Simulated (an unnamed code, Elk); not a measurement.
**Zn2SnS4: X-ray structure factors from the self-consistent density**

Structure refinements treat a crystal as free atoms side by side. For a made-up structure of Zn2SnS4 (cell and positions from a PBE relaxation) the runs below show what the calculated density changes in F(hkl).

Method: DFT, PBE, all-electron APW+lo, Dirac cores, scalar-relativistic bands, static density, no spin, in Elk 11.2.3 (patched build).

This account leaves out most program logs.

The structure was built from a prototype and need not be the compound's stable phase.

## (1) Set-up

The structure is monoclinic, space group C2/m (No. 12). Conventional cell: a = 12.400 Å, b = 3.859 Å, c = 6.489 Å, α = 90.00°, β = 103.84°, γ = 90.00°. Sn has 6 S at 2.59 to 2.64 Å nearest. Zn has 4 S at 2.30 to 2.47 Å nearest. S has 3 Zn at 2.34 to 2.47 Å and 1 Sn at 2.64 Å nearest. S has 1 Zn at 2.30 Å and 2 Sn at 2.59 Å nearest. Farther neighbours and most contacts between anions are not listed.

## (2) Ground state and structure factors

An all-electron density is needed, since X-rays see the cores too. Task 0 finds the density and task 195 Fourier-transforms it; tshift is off so that phases refer to the origin typed.

Contents of elk.in:

```
tasks
  0
  195

xctype
  20

spinpol
  .false.

rgkmax
  7.0

gmaxvr
  14.0

lmaxo
  7

lmaxapw
  8

swidth
  0.002

tshift
  .false.

ramdisk
  .false.

hmaxvr
  5.5

maxscl
  120

epspot
  1e-06

sppath
  './'

avec
  11.61461321525 -3.64667739021 1.54132374046
  11.61461321525 3.64667739021 1.54132374046
  -4.47333540193 0.00000000000 11.41720438351

atoms
  3
  'Sn.in'
  1
  0.0000000000 0.0000000000 0.0000000000   0.000000 0.000000 0.000000
  'Zn.in'
  2
  0.6648546251 0.6648546251 0.5945007103   0.000000 0.000000 0.000000
  0.3351453749 0.3351453749 0.4054992897   0.000000 0.000000 0.000000
  'S.in'
  4
  0.8666408303 0.8666408303 0.6154447069   0.000000 0.000000 0.000000
  0.1333591697 0.1333591697 0.3845552931   0.000000 0.000000 0.000000
  0.6245688008 0.6245688008 0.9226120673   0.000000 0.000000 0.000000
  0.3754311992 0.3754311992 0.0773879327   0.000000 0.000000 0.000000

ngridk
  6 6 4
```

The run is started by

```bash
$ OMP_NUM_THREADS=4 elk
```

It took 84 s on 4 threads of Arm Neoverse V2, shared host; peak memory 0.28 GiB.

SFACRHO.OUT:

```text

h k l indices transformed by vhmat matrix:
   1.000000000       0.000000000       0.000000000    
   0.000000000       1.000000000       0.000000000    
   0.000000000       0.000000000       1.000000000    

      h      k      l  multipl.   |H|            Re(F)            Im(F)           |F|

      0      0      0      1   0.0000000       174.00000     -0.13834450E-15   174.00000    
      0      0      1      2  0.52771240       4.1612636      0.35299273E-14   4.1612636    
      1      1      0      2  0.55229690       17.001677     -0.12354745E-13   17.001677    
      1      1     -1      2  0.66641646       49.031352      0.10589782E-13   49.031352    
      1      1      1      2  0.85024326       89.356255      0.17649636E-14   89.356255    
     -1      0      0      4  0.90467166       15.939624      0.44124091E-14   15.939624    
     -1      0      1      4   1.0135139       82.241159     -0.17649636E-14   82.241159    
      0      0      2      2   1.0554248       79.009010      -0.0000000       79.009010    
     -1     -1      2      2   1.0677784       29.789242      0.79423363E-14   29.789242    
      0     -1     -1      4   1.0800981      -8.8338644     -0.48536500E-14   8.8338644    
      2      2     -1      2   1.1044479       81.610557      0.31769345E-13   81.610557    
      2      2      0      2   1.1045938      -33.493241     -0.41959253E-13   33.493241    
     -1     -2      0      4   1.1951964       88.668595     -0.12354745E-13   88.668595    
      2      1     -1      4   1.2238762       46.702677      -0.0000000       46.702677    
      1      1      2      2   1.3029797       33.044802     -0.97073000E-14   33.044802    
      2      2     -2      2   1.3328329      -18.098853     -0.17649636E-13   18.098853    
      2      2      1      2   1.3331956       39.183731      0.88248181E-14   39.183731    
     -1      0      2      4   1.3390112      -18.061762      0.21179564E-13   18.061762
```

Elk indexes on the primitive cell of elk.in and gives |H| = 4π sin θ/λ in inverse bohr. Below, one row stands for each form hkl of the conventional cell (m members, Friedel mates merged), F is for one primitive cell and the density is static (no thermal factor). Free-atom factors are Waasmaier and Kirfel's, and R is Σm||F|−|F'||/Σm|F|.

```tsv
hkl	m	sin θ/λ (Å⁻¹)	abs F, DFT	neutral atoms	diff.
001	2	0.079	4.161	4.118	+0.043
200	2	0.083	17.002	17.047	-0.045
2 0 -1	2	0.100	49.031	48.978	+0.053
201	2	0.128	89.356	89.644	-0.288
110	4	0.136	15.940	15.968	-0.028
1 1 -1	4	0.152	82.241	82.586	-0.345
002	2	0.159	79.009	78.881	+0.128
2 0 -2	2	0.161	29.789	30.609	-0.820
111	4	0.162	8.834	8.023	+0.811
4 0 -1	2	0.166	81.611	82.036	-0.426
400	2	0.166	33.493	32.972	+0.521
310	4	0.180	88.669	88.990	-0.322
3 1 -1	4	0.184	46.703	46.023	+0.680
202	2	0.196	33.045	32.506	+0.539
4 0 -2	2	0.200	18.099	18.116	-0.017
401	2	0.201	39.184	38.885	+0.299
1 1 -2	4	0.201	18.062	18.185	-0.123
311	4	0.208	10.376	10.134	+0.242
112	4	0.216	64.478	64.608	-0.130
3 1 -2	4	0.219	61.820	61.784	+0.036
2 0 -3	2	0.233	10.269	10.690	-0.420
003	2	0.238	61.520	61.560	-0.040
```

## (3) The highest occupied states alone

An energy window below the Fermi level keeps the highest occupied states, to see at which angles they scatter; shallow core shells can lie inside it and anion s states outside. No new self-consistency is needed.

elk.in: that of step 2 with these lines changed.

```diff
@@ -1,3 +1,2 @@
 tasks
-  0
   195
@@ -40,2 +39,5 @@
 
+wsfac
+  -0.292320 0.448670
+
 sppath
```

The run is started by

```bash
$ OMP_NUM_THREADS=4 elk
```

Run time: 18 s. Hardware: 4 threads; peak memory 0.21 GiB.

States within 12 eV below the Fermi level hold 45.68 electrons; any levels below the window count with the cores, and a count that is not whole means the window cuts a band. Their amplitudes can exceed the total, where window and core parts have opposite phase:

```tsv
hkl	sin θ/λ (Å⁻¹)	abs F, window	abs F, all
001	0.079	13.731	4.161
200	0.083	8.709	17.002
2 0 -1	0.100	1.227	49.031
201	0.128	17.083	89.356
110	0.136	8.836	15.940
1 1 -1	0.152	15.027	82.241
002	0.159	9.941	79.009
2 0 -2	0.161	3.784	29.789
111	0.162	8.464	8.834
4 0 -1	0.166	14.377	81.611
```

## (4) Another functional

The difference from free atoms is small, so it is set against the change that LDA (Perdew-Wang) makes.

elk.in: that of step 3 with these lines changed.

```diff
@@ -1,2 +1,3 @@
 tasks
+  0
   195
@@ -4,3 +5,3 @@
 xctype
-  20
+  3
 
@@ -39,5 +40,2 @@
 
-wsfac
-  -0.292320 0.448670
-
 sppath
```

The run is started by

```bash
$ OMP_NUM_THREADS=4 elk
```

Elapsed: 61 s, on 4 threads; peak memory 0.25 GiB; 3.5 min of CPU time.

Against the first run R = 0.06 %; the largest change is -0.095 at 111.

## (5) Basis size

The basis and the expansions that go with it are enlarged, to see whether the differences are converged.

elk.in: that of step 4 with these lines changed.

```diff
@@ -5,3 +5,3 @@
 xctype
-  3
+  20
 
@@ -11,12 +11,12 @@
 rgkmax
-  7.0
+  8.5
 
 gmaxvr
-  14.0
+  18.0
 
 lmaxo
-  7
+  9
 
 lmaxapw
-  8
+  10
```

The run is started by

```bash
$ OMP_NUM_THREADS=4 elk
```

The job ended after 4.5 min (4 threads; peak memory 0.61 GiB).

Against the first run R = 0.01 %; the largest change is +0.011 at 020.

## (6) Settings against the effect

```tsv
run	R against the first run (%)	R against neutral atoms, low angle (%)	wall time
PBE, rgkmax 7	0.00	0.57	84 s
LDA (Perdew-Wang)	0.06	0.57	61 s
rgkmax 8.5 with larger expansions	0.01	0.57	4.5 min
```

## (7) What came out

```json
{
  "R against neutral atoms, sin θ/λ < 0.3 Å⁻¹": "0.57 %",
  "R against neutral atoms, 0.3 to 0.46 Å⁻¹": "0.34 %"
}
```

In words: Independent neutral atoms miss the calculated amplitudes by R = 0.57 % below 0.3 Å⁻¹ and 0.34 % from there to 0.46 Å⁻¹; by shells, 0.25 % below 0.15 Å⁻¹ (5 forms), 0.59 % 0.15 to 0.3 (37 forms), 0.37 % 0.3 to 0.45 (97 forms), 0.15 % above 0.45 (10 forms). Bonding, aspherical density and the tables' own atoms all enter these figures, and the runs don't part them. The largest change of an amplitude is -0.82 electrons, at 2 0 -2. The window's part falls from 45.7 electrons at the origin to at most 6.19 between 0.45 and 0.46 Å⁻¹, where compact states inside the window still scatter. Below 0.3 Å⁻¹ the changes that finished (LDA (Perdew-Wang) and rgkmax 8.5 with larger expansions) move F by R = 0.04 % at most, against the 0.57 % that separates it from free atoms. The k-mesh has no finished test. Part of the difference isn't bonding: the tables are fits to free atoms and ions calculated by other methods than this functional. Thermal motion, anomalous dispersion and extinction are left out.

[Logs are printed without paths, hosts, clocks, repeated set-up lines and the standing remarks that a program may print on its own settings, such as how far it seeks lower states.]

[Hosts, paths, dates, database ids (printed as entryN), source tags and the programs' standing remarks are cut or masked in the printed files.]
